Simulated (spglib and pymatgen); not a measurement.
# Sr(CoP)$_{2}$: one structure

The cell below is in an arbitrary setting: basis, origin, orientation and order of atoms are not standard.

```cif
data_Co2P2Sr
_chemical_formula_sum 'Co2 P2 Sr1'
_space_group_name_H-M_alt 'P 1'
_space_group_IT_number 1
_cell_length_a 6.32901
_cell_length_b 3.79454
_cell_length_c 5.36629
_cell_angle_alpha 45.000
_cell_angle_beta 64.916
_cell_angle_gamma 72.556
loop_
_space_group_symop_operation_xyz
  'x, y, z'
loop_
_atom_site_label
_atom_site_type_symbol
_atom_site_fract_x
_atom_site_fract_y
_atom_site_fract_z
_atom_site_occupancy
Co1 Co 0.53239 0.39810 0.55860 1
Co2 Co 0.53239 0.39810 0.05860 1
P1 P 0.34047 0.89810 0.65456 1
P2 P 0.72431 0.89810 0.96264 1
Sr1 Sr 0.03239 0.89810 0.30860 1
```

### Question
What is the symmetry of this crystal? Give space group, standard cell and sites.

### Answer
Tetragonal, point group 4/mmm, Pearson symbol tI10; the primitive cell holds 5 atoms. Sites, in one of the equivalent choices of origin:

Space group I4/mmm (No. 139); a = 3.795 Å, b = 3.795 Å, c = 11.464 Å, α = 90.00°, β = 90.00°, γ = 90.00°

| atom | site | symmetry | x | y | z |
|---|---|---|---|---|---|
| Sr | 2a | 4/mmm | 0.0000 | 0.0000 | 0.0000 |
| Co | 4d | -4m2 | 0.0000 | 0.5000 | 0.2500 |
| P | 4e | 4mm | 0.0000 | 0.0000 | 0.3460 |

Structure: Materials Project mp-5671, relaxed with DFT. By spglib and pymatgen, symprec 0.01 Å.
